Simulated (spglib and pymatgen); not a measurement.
Er3Os: a form to analyse

```yaml
crystal:
  lattice:
    - [7.32901, 0.00000, 0.00000]
    - [0.00000, 8.98954, 0.00000]
    - [0.00000, 0.00000, 6.23719]
  atoms:
    - { symbol: Er, position: [0.67648, 0.06225, 0.33263] }
    - { symbol: Er, position: [0.32352, 0.93775, 0.66737] }
    - { symbol: Er, position: [0.82352, 0.93775, 0.83263] }
    - { symbol: Er, position: [0.17648, 0.06225, 0.16737] }
    - { symbol: Er, position: [0.17648, 0.43775, 0.16737] }
    - { symbol: Er, position: [0.82352, 0.56225, 0.83263] }
    - { symbol: Er, position: [0.32352, 0.56225, 0.66737] }
    - { symbol: Er, position: [0.67648, 0.43775, 0.33263] }
    - { symbol: Er, position: [0.53651, 0.25000, 0.86923] }
    - { symbol: Er, position: [0.46349, 0.75000, 0.13077] }
    - { symbol: Er, position: [0.96349, 0.75000, 0.36923] }
    - { symbol: Er, position: [0.03651, 0.25000, 0.63077] }
    - { symbol: Os, position: [0.88246, 0.25000, 0.04322] }
    - { symbol: Os, position: [0.11754, 0.75000, 0.95678] }
    - { symbol: Os, position: [0.61754, 0.75000, 0.54322] }
    - { symbol: Os, position: [0.38246, 0.25000, 0.45678] }
```

Problem. Find the space group, the conventional cell and the occupied Wyckoff positions.

Solution. Orthorhombic, point group mmm, Pearson symbol oP16; the primitive cell holds 16 atoms. Sites, in one of the equivalent choices of origin:

Space group Pnma (No. 62); a = 7.329 Å, b = 8.990 Å, c = 6.237 Å, α = 90.00°, β = 90.00°, γ = 90.00°

```tsv
atom	site	symmetry	x	y	z
Er	8d	1	0.1765	0.0623	0.1674
Er	4c	.m.	0.0365	0.2500	0.6308
Os	4c	.m.	0.3825	0.2500	0.4568
```

Coordinates from mp-1188131 of the Materials Project (computed, not measured). (spglib and pymatgen; tolerance 0.01 Å.)
